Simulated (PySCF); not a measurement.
Gas-phase reaction: F + H + O → HOF

Energies from PySCF (xtb for GFN2), thermal terms from the rigid-rotor harmonic-oscillator model, ideal gas at 1 bar. The comparison is the NASA 1993 polynomial table, which mixes measured and estimated data. † marks an energy on the PBE0/def2-TZVP geometry and frequencies; other levels use their own. Open shells (unrestricted): F (multiplicity 2), H (multiplicity 2), O (multiplicity 3); the rest are closed-shell singlets. GFN2 has no spin-polarisation term. Spin-orbit splitting is ignored; it lowers the true energy and changes the entropy of F, O. For this reaction the table lies outside the span of B3LYP, CCSD(T), M06-2X, MP2, PBE0, r2SCAN, ωB97M-V, ωB97X-V in their largest bases here; which side is off was not settled. The table's entry may be an old estimate for HOF (not checked at source).

GFN2-xTB gives ΔH°(298 K) = -1052.9 kJ.

Question: What does BLYP/def2-TZVP† give, and where does the table lie?

Answer: BLYP/def2-TZVP†: -662.3 kJ. Table: -644.9 kJ.
